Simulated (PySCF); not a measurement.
HCl₅Si₂, triplet, at the geometry of the source list (a higher spin typed on purpose: for a closed-shell molecule this is an excited state). Base run: MP2/6-31G (PySCF).

Input for PySCF:
```python
from pyscf import gto, scf, mp

mol = gto.M(
    atom='''
Cl    1.659000   -1.918400    0.814200
Si    1.177900   -0.199100   -0.106600
Cl    2.197900    1.301600    0.755400
Si   -1.123900    0.188200    0.005400
Cl   -1.837000    0.341900    1.891300
Cl   -1.586300    1.904500   -0.964400
Cl   -2.125500   -1.317300   -0.905700
H     1.637900   -0.301300   -1.489500
''',
    basis='6-31g',
    charge=0,
    spin=2,
    verbose=4,
)

mf = scf.UHF(mol)
mf.kernel()

pt = mp.MP2(mf)
pt.kernel()
print('E(MP2) = %.10f' % pt.e_tot)
mf.analyze()
```

The base run was repeated with changes; each row names its change, and settings that it needs were set with it.

```json
[
 {"change": "base", "ΔE vs base (eV)": "0.00", "SCF-reference <S^2>": "2.015", "SCF cycles": "23", "outcome": "converged"},
 {"change": "charge = 1; multiplicity = 4", "ΔE vs base (eV)": "11.71", "SCF-reference <S^2>": "3.813", "SCF cycles": "24", "outcome": "converged"},
 {"change": "charge = 0; multiplicity = 1", "ΔE vs base (eV)": "-6.77", "SCF-reference <S^2>": "0.000", "SCF cycles": "9", "outcome": "converged"},
 {"change": "charge = 0; multiplicity = 7", "ΔE vs base (eV)": "-", "SCF-reference <S^2>": "-", "SCF cycles": "50", "outcome": "not converged"},
 {"change": "charge = 2; multiplicity = 3", "ΔE vs base (eV)": "20.73", "SCF-reference <S^2>": "2.080", "SCF cycles": "49", "outcome": "converged"},
 {"change": "charge = -1; multiplicity = 2", "ΔE vs base (eV)": "-5.84", "SCF-reference <S^2>": "0.755", "SCF cycles": "20", "outcome": "converged"},
 {"change": "charge = 1; multiplicity = 2", "ΔE vs base (eV)": "4.03", "SCF-reference <S^2>": "0.770", "SCF cycles": "16", "outcome": "converged"},
 {"change": "charge = 0; multiplicity = 5", "ΔE vs base (eV)": "7.41", "SCF-reference <S^2>": "6.025", "SCF cycles": "25", "outcome": "converged"}
]
```

Open shells are given as the SCF converged; they aren't shown to be the lowest states, and a large step between rows can be another state.

All states are at the same geometry, so the differences are vertical. Another spin state of an ion may lie lower. Anions depend strongly on diffuse functions, and one that lies above the neutral species isn't bound at this level. A row whose <S^2> is well above S(S+1) is a mixture of spin states.
